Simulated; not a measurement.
The program is run on Cu2Ge (P4/nmm, 6 atoms in the cell), and the run fails. The aim is a self-consistent single point with DFT, PBEsol, plane waves, default PAW files made with PBE.

Cell that was meant: a = 3.7082 Å, b = 3.7082 Å, c = 5.6581 Å, α = 90.00°, β = 90.00°, γ = 90.00°.

Part of the input:

```yaml
crystal:
  lattice:
    - [1.962274, 0.000000, 0.000000]
    - [0.000000, 1.962274, 0.000000]
    - [0.000000, 0.000000, 2.994128]
  atoms:
    - { symbol: Cu, position: [0.000000, 0.000000, 0.000000] }
    - { symbol: Cu, position: [0.500000, 0.500000, 0.000000] }
```

Output, abridged:

```
SCF iter   1: F=—  HF=-37463.875946 eV  |F-HF|=—  |Δ(HF+E_count)|=         —  Δρ=1.07e1  dr2=1.20e4  ethr=1.77e-3  ⟨swp⟩=1.0  Hψ=13533  notcnv=0
all-band conjugate gradients solve this SCF's bands
preconditioner: auto → LDOS
SCF iter   2: F=—  HF=-38053.437111 eV  |F-HF|=—  |Δ(HF+E_count)|=    5.90e2  S|Δr|=    0.00e0  Δρ=1.13e1  dr2=1.24e4  ethr=1.77e-3  ⟨swp⟩=46.0  Hψ=184925  notcnv=1149  defer=609
   [... lines left out ...]
SCF iter  11: F=—  HF=-34132.487979 eV  |F-HF|=—  |Δ(HF+E_count)|=   5.12e-5  S|Δr|=    0.00e0  Δρ=1.73e-4  dr2=1.01e-6  ethr=1.41e-7  ⟨swp⟩=5.7  Hψ=12413  notcnv=0  defer=252
SCF iter  12: F=—  HF=-34132.487983 eV  |F-HF|=—  |Δ(HF+E_count)|=   4.36e-6  S|Δr|=    0.00e0  Δρ=2.91e-5  dr2=2.53e-8  ethr=9.62e-11  ⟨swp⟩=56.7  Hψ=90506  notcnv=0
SCF iter  13: F=-34132.487983 eV  HF=-34132.487983 eV  |F-HF|=7.05e-9  |Δ(HF+E_count)|=   2.63e-8  S|Δr|=    0.00e0  Δρ=7.40e-6  dr2=5.05e-9  ethr=2.44e-11  ⟨swp⟩=13.9  Hψ=33100  notcnv=0
Error: refused after 13 iterations: one_centre_occupation = 2.86e0 (threshold 2.00e0); read on the Cu atom at site 1 (counted from 0), in its partial waves of l = 1. The loop had accepted its state. The figure is how many electrons the atom's PAW partial-wave expansion lays in one spin orbital inside its sphere. Of a state that the partial waves describe, at an atom whose sphere does not reach far into another's, it is at most what a level can hold: about one, and more with the corrected tetrahedra; the threshold leaves room over one. Most likely the run has filled a ghost state, a level that the dataset's projectors bind and the atom lacks (a dataset that is sound under one [...]
```

Problem. Find the mistake and give the fix.

Solution. The fault is this: lattice multiplied by the bohr radius once too often. 1 bohr is 0.529 Å, so a mix-up scales every length by 1.89 or 0.529 and the volume by 6.75 or 0.148. To fix it, give the lengths in the unit that the key or card expects. The run ended without a result after 13 iterations.

An input that runs soundly differs in these lines (not the only fix; some lines may just follow from the change or write a value another way):
```diff
-    - [1.962274, 0.000000, 0.000000]
-    - [0.000000, 1.962274, 0.000000]
-    - [0.000000, 0.000000, 2.994128]
+    - [3.708161, 0.000000, 0.000000]
+    - [0.000000, 3.708161, 0.000000]
+    - [0.000000, 0.000000, 5.658082]
```

With that input, the run converged in 8 iterations: free energy E − TS (on the zero of these files) -34861.7033 eV; Fermi level (on the code's own zero) 15.70 eV; pressure 7.28 GPa; largest force (vector length) 1.111 eV/Å (DFT, PBEsol, plane waves, default PAW files made with PBE).

On the sound input: the starting cell was generated: these elements placed on a structure prototype, without a prior relaxation; it need not be a known phase or ordering of this composition. Spin polarisation is off. With a pressure of about 7 GPa the cell is away from its equilibrium volume at this level. Forces in this geometry exceed 1 eV/Å. The program's pressure includes its estimate of the finite-basis (Pulay) stress.
